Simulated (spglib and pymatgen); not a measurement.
Simulated powder pattern, Fe Kα, λ = 1.93735 Å (kinematic, ideal powder, no thermal factors, no anomalous dispersion; the 14 strongest lines at most, above 1 %, up to 2θ = 90°):

| 2θ (°) | I/Imax (%) |
|---|---|
| 19.19 | 76 |
| 27.13 | 44 |
| 27.41 | 40 |
| 32.12 | 89 |
| 33.68 | 18 |
| 38.95 | 94 |
| 42.81 | 21 |
| 43.59 | 100 |
| 48.28 | 47 |
| 48.45 | 62 |
| 59.43 | 23 |
| 73.50 | 19 |
| 77.49 | 24 |
| 86.58 | 23 |

### Question
Which structure gives this pattern?
A) InSn2Te3, P-3m1 (No. 164), a = b = 4.4597 Å, c = 11.0015 Å, α = β = 90.00°, γ = 120.00°
B) SnIBr, Pnma (No. 62), a = 9.1105 Å, b = 4.4023 Å, c = 11.0598 Å, α = β = γ = 90.00°
C) InSnBr3, R3c, hexagonal axes (No. 161), a = b = 8.1783 Å, c = 20.3303 Å, α = β = 90.00°, γ = 120.00°
D) ErIn2Sn, P4/mmm (No. 123), a = b = 4.5212 Å, c = 4.8089 Å, α = β = γ = 90.00°

### Answer
C, InSnBr3, R3c, hexagonal axes (No. 161), a = b = 8.1783 Å, c = 20.3303 Å, α = β = 90.00°, γ = 120.00°

Other candidates: SnIBr, DFT-relaxed, Materials Project mp-1208879; InSn2Te3, DFT-relaxed, Materials Project mp-1223682; ErIn2Sn, DFT-relaxed, Materials Project mp-1225483.

Structure: Materials Project mp-998555, relaxed with DFT. Analysis: spglib and pymatgen, 0.01 Å.
